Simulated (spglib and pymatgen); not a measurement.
Simulated powder pattern, Fe Kα, λ = 1.93735 Å (kinematic, ideal powder, no thermal factors, no anomalous dispersion; the 14 strongest lines at most, above 1 %, up to 2θ = 90°):

| 2θ (°) | I/Imax (%) |
|---|---|
| 14.38 | 26 |
| 22.10 | 37 |
| 25.41 | 19 |
| 26.93 | 29 |
| 27.38 | 18 |
| 27.49 | 63 |
| 28.99 | 100 |
| 32.25 | 16 |
| 34.29 | 73 |
| 41.75 | 21 |
| 48.12 | 19 |
| 51.66 | 18 |
| 54.06 | 23 |
| 59.03 | 36 |

Problem. Which structure gives this pattern?
(A) CuWO4, P2/c (No. 13), a = 4.7128 Å, b = 5.5791 Å, c = 5.1659 Å, α = γ = 90.00°, β = 93.62°
(B) CuWO4, P2/c (No. 13), a = 4.6635 Å, b = 5.7695 Å, c = 5.0092 Å, α = γ = 90.00°, β = 91.38°
(C) Ca3WO6, P2₁/c (No. 14), a = 5.6033 Å, b = 5.8734 Å, c = 9.8354 Å, α = γ = 90.00°, β = 124.25°
(D) WOF4, C2/m (No. 12), a = 9.3510 Å, b = 13.9508 Å, c = 5.0801 Å, α = γ = 90.00°, β = 95.82°

Solution. D, WOF4, C2/m (No. 12), a = 9.3510 Å, b = 13.9508 Å, c = 5.0801 Å, α = γ = 90.00°, β = 95.82°

Other candidates: CuWO4, DFT-relaxed, Materials Project mp-1103309; CuWO4, DFT-relaxed, Materials Project mp-1103369; Ca3WO6, DFT-relaxed, Materials Project mp-779906.

Structure: Materials Project mp-540636, relaxed with DFT. By spglib and pymatgen, symprec 0.01 Å.
